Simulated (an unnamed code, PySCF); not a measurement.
Gas-phase reaction in SMILES: O[Si](O)(O)Br [bromo(trihydroxy)silane] -> O[Si](O)O + Br atom (the Br-Si bond at the site shown breaks; other sites are not compared here)
Each molecule is optimised on its own at B3LYP-D3(BJ)/def2-TZVP (unnamed code), one conformer each, not searched for the lowest. Frequencies are from the unnamed code.
Geometry of the first species:
SMILES: O[Si](Br)(O)O
```xyz
8

Si     0.2120    -0.2105    -0.8024
Br    -0.3440     0.3416     1.3022
O      0.9340     1.0566    -1.5165
O     -1.1300    -0.6090    -1.6250
O      1.2306    -1.4746    -0.7742
H      0.4831     1.9049    -1.5170
H     -1.7120    -1.2813    -1.2612
H      2.0259    -1.4149    -0.2386
```
Charge 0, spin multiplicity 1.

Quantity: bond dissociation energy (enthalpy at 298 K, with B3LYP-D3(BJ) rigid-rotor harmonic-oscillator terms), in eV. Correlated levels leave the core frozen unless marked. Open shells are spin-unrestricted. Spin-orbit coupling is left out. The frozen core is the preceding noble-gas configuration, with the filled d and f shells of earlier blocks. No relativistic terms. 

```json
[
 {"level": "HF/6-31G", "program": "unnamed code", "bond dissociation energy (eV)": "2.41"},
 {"level": "PBE-D3(BJ)/def2-TZVPD", "program": "unnamed code + dftd3", "bond dissociation energy (eV)": "4.37"},
 {"level": "BHLYP-D3(BJ)/def2-TZVPD", "program": "unnamed code + dftd3", "bond dissociation energy (eV)": "4.36"},
 {"level": "BHLYP/def2-TZVPD", "program": "unnamed code", "bond dissociation energy (eV)": "4.23"},
 {"level": "TPSSh-D3(BJ)/def2-TZVPD", "program": "PySCF + dftd3", "bond dissociation energy (eV)": "4.37"},
 {"level": "HSE06/def2-TZVPD", "program": "unnamed code", "bond dissociation energy (eV)": "4.38"},
 {"level": "LC-wPBE-D3(BJ)/def2-TZVPD", "program": "unnamed code + dftd3", "bond dissociation energy (eV)": "4.39"},
 {"level": "wB97M-V/def2-TZVPD", "program": "unnamed code", "bond dissociation energy (eV)": "4.54"},
 {"level": "B2GP-PLYP-D4/def2-TZVPD", "program": "unnamed code + dftd4", "bond dissociation energy (eV)": "4.42"}
]
```
